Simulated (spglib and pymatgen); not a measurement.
A powder of Zr₄Cd(PO₄)₆ is trigonal.

Simulated powder pattern, Cu Kα, λ = 1.54184 Å (kinematic, ideal powder, no thermal factors, no anomalous dispersion; the 18 strongest lines at most, above 1 %, up to 2θ = 90°):

| 2θ (°) | I/Imax (%) |
|---|---|
| 11.96 | 11 |
| 12.17 | 27 |
| 19.72 | 32 |
| 19.98 | 100 |
| 23.13 | 13 |
| 23.35 | 69 |
| 28.22 | 24 |
| 31.00 | 16 |
| 31.46 | 65 |
| 34.81 | 10 |
| 34.96 | 38 |
| 40.06 | 10.0 |
| 42.89 | 8.4 |
| 45.15 | 29 |
| 47.74 | 23 |
| 54.21 | 14 |
| 54.63 | 28 |
| 60.53 | 14 |

Problem. Index the lines and give the lattice centring and cell parameters.

Solution. Centring R, a = 8.8898 Å, b = 8.8898 Å, c = 22.1949 Å, α = 90.00°, β = 90.00°, γ = 120.00°. Lines: 11.96° (0003), 12.17° (1 0 -1 1), 19.72° (1 0 -1 4), 19.98° (1 1 -2 0), 23.13° (0 1 -1 5), 23.35° (2 -1 -1 3)+(1 1 -2 3), 28.22° (0 2 -2 4), 31.00° (2 1 -3 1)+(3 -1 -2 1), 31.46° (2 -1 -1 6)+(1 1 -2 6), 34.81° (2 1 -3 4)+(3 -1 -2 4), 34.96° (3 0 -3 0), 40.06° (2 0 -2 8), 42.89° (0 3 -3 6)+(3 0 -3 6), 45.15° (3 -2 -1 8)+(1 2 -3 8), 47.74° (2 2 -4 6)+(4 -2 -2 6), 54.21° (4 -1 -3 8)+(3 1 -4 8), 54.63° (1 4 -5 0)+(4 1 -5 0), 60.53° (5 -1 -4 6)+(5 -4 -1 6). The structure behind the pattern has space group R-3, hexagonal axes (No. 148); the lines alone need not fix it.

Coordinates from mp-541299 of the Materials Project (computed, not measured). By spglib and pymatgen, symprec 0.01 Å.
